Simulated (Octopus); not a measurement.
Octopus 16.4 input:

```
CalculationMode = gs
UnitsOutput = eV_Angstrom
PseudopotentialSet = pseudodojo_lda
XCFunctional = lda_x + lda_c_pw
Radius = 4.5*angstrom
Spacing = 0.16*angstrom
ExcessCharge = 1
ExtraStates = 1
MaximumIter = 120
%Coordinates
 "Br" | 0.9484*angstrom | -1.5592*angstrom | 0.1728*angstrom
 "C" | 0.3174*angstrom | 0.1570*angstrom | -0.1470*angstrom
 "Br" | -1.4840*angstrom | 0.4690*angstrom | 0.1728*angstrom
 "Br" | 1.4886*angstrom | 1.5614*angstrom | 0.1728*angstrom
%
```

### Question
How many valence electrons does the run hold, and roughly how many grid points?

### Answer
24 electrons, about 170000 points.

### Question
What occupied eigenvalues does it converge to?

### Answer
-29.03, -26.96 (×2), -21.21, -17.57 (×2), -16.11, -13.89 (×2), -13.47 (×2), -12.76 eV.
